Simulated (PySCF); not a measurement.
Gas-phase reaction: GeHCl + 5 GeH3 = 2 Ge3H8 + Cl

Method: PySCF energies plus ideal-gas RRHO corrections (1 bar). † marks an energy on the PBE0/def2-TZVP geometry and frequencies; other levels use their own. MP2 freezes the core. 6-31G* has spherical d functions here. Open shells (unrestricted): GeH3 (multiplicity 2), Cl (multiplicity 2); the rest are closed-shell singlets. Spin-orbit splitting is ignored; it lowers the true energy and changes the entropy of Cl. B3LYP is the form with VWN-RPA correlation. Ge: all electrons, no relativistic terms. GeHCl, GeH3: computed as isolated molecules; such fragments, hydroxides, amides, oligomers or adducts are transient or little studied in the gas. MP2 isn't extrapolated to the basis-set limit.

| level | ΔH°(298 K), kJ |
|---|---|
| B3LYP/6-31G* | -549 |
| B3LYP/def2-TZVP† | -543 |
| BLYP/def2-TZVP† | -507 |
| M06-2X/def2-TZVP† | ___ |
| MP2/def2-SVP† | -610 |
| MP2/def2-TZVPP† | ___ |
| PBE/def2-TZVP† | -575 |
| PBE0/def2-SVP† | ___ |
| r2SCAN/def2-TZVP† | ___ |
| ωB97M-V/def2-TZVP† | -593 |

Q: Fill in the missing entries.

A: 
- M06-2X/def2-TZVP†, ΔH°(298 K), kJ: -523
- MP2/def2-TZVPP†, ΔH°(298 K), kJ: -650
- PBE0/def2-SVP†, ΔH°(298 K), kJ: -606
- r2SCAN/def2-TZVP†, ΔH°(298 K), kJ: -586
